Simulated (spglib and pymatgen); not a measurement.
LiFeAs2O7 structure problem

```cif
data_As4Fe2Li2O14
_chemical_formula_sum 'Li2 Fe2 As4 O14'
_space_group_name_H-M_alt 'C2'
_space_group_IT_number 5
_space_group_name_Hall 'C 2y'
_cell_length_a 6.78578
_cell_length_b 8.41573
_cell_length_c 4.82939
_cell_angle_alpha 90.000
_cell_angle_beta 103.958
_cell_angle_gamma 90.000
loop_
_atom_site_label
_atom_site_type_symbol
_atom_site_symmetry_multiplicity
_atom_site_Wyckoff_symbol
_atom_site_fract_x
_atom_site_fract_y
_atom_site_fract_z
_atom_site_occupancy
Li1 Li 2 a 0.00000 0.37888 0.00000 1
Fe1 Fe 2 a 0.00000 0.99986 0.00000 1
As1 As 4 c 0.28198 0.16417 0.59143 1
O1 O 4 c 0.25078 0.51910 0.17645 1
O2 O 4 c 0.17018 0.84516 0.25525 1
O3 O 4 c 0.10581 0.18379 0.27268 1
O4 O 2 b 0.50000 0.08151 0.50000 1
```

**Question.** Which lines does a powder of this crystal give with Ag Kα radiation (λ = 0.560885 Å)?

**Answer.** Simulated powder pattern, Ag Kα, λ = 0.560885 Å (kinematic, ideal powder, no thermal factors, no anomalous dispersion; the 30 strongest lines at most, above 1 %, up to 2θ = 30°):

| 2θ (°) | d (Å) | I/Imax (%) | hkl |
|---|---|---|---|
| 6.20 | 5.186 | 24 | (110) |
| 6.86 | 4.687 | 20 | (001) |
| 7.64 | 4.208 | 65 | (020) |
| 8.33 | 3.861 | 18 | (-1 1 1) |
| 9.77 | 3.293 | 18 | (200) |
| 10.09 | 3.189 | 88 | (111) |
| 10.28 | 3.131 | 100 | (021) |
| 10.50 | 3.064 | 82 | (-2 0 1) |
| 12.42 | 2.593 | 37 | (220) |
| 13.00 | 2.477 | 25 | (-2 2 1) |
| 13.97 | 2.306 | 14 | (-1 1 2) |
| 15.13 | 2.131 | 13 | (-3 1 1) |
| 15.17 | 2.124 | 12 | (310) |
| 16.14 | 1.998 | 17 | (112) |
| 16.70 | 1.931 | 26 | (-2 2 2) |
| 16.80 | 1.919 | 25 | (041) |
| 18.08 | 1.784 | 14 | (311) |
| 18.20 | 1.773 | 14 | (240) |
| 18.61 | 1.734 | 16 | (-2 4 1) |
| 19.47 | 1.659 | 34 | (132) |
| 20.65 | 1.565 | 13 | (-4 2 1) |
| 21.09 | 1.532 | 11 | (-4 0 2) |
| 21.12 | 1.530 | 16 | (331) |
| 21.39 | 1.511 | 12 | (-2 4 2) |
| 22.73 | 1.423 | 14 | (113) |
| 22.82 | 1.418 | 9.2 | (312) |
| 23.07 | 1.403 | 10 | (060) |
| 23.17 | 1.396 | 18 | (-1 3 3) |
| 24.62 | 1.316 | 8.8 | (-4 4 1) |
| 25.41 | 1.275 | 14 | (-2 6 1) |

Structure: Materials Project mp-18878, relaxed with DFT. (spglib and pymatgen; tolerance 0.01 Å.)
